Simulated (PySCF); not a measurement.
Constitutional and geometric isomers with formula C2H3NO. All species are isolated molecules in the gas phase. One relaxed conformer stands for each flexible species; it need not be the lowest. Strings in code marks are SMILES.

The numbers are results of B3LYP-D3(BJ)/def2-TZVP in PySCF, not measurements. B3LYP has the VWN-RPA correlation part, as in Gaussian. 

```
species                               HOMO–LUMO gap (eV)  HOMO (eV)
------------------------------------  ------------------  ---------
`[H]/N=C/C=O` (N–C–C–O torsion 180°)                4.92      -7.62
`C(O)#CN`                                           6.23      -5.91
`OC=C=N`                                            4.83      -5.99
`C(#N)OC`                                           8.41      -8.30
`C(=O)=CN`                                          5.20      -6.61
`N(C=O)=C` (C–N–C–O torsion 67°)                    5.67      -7.52
```
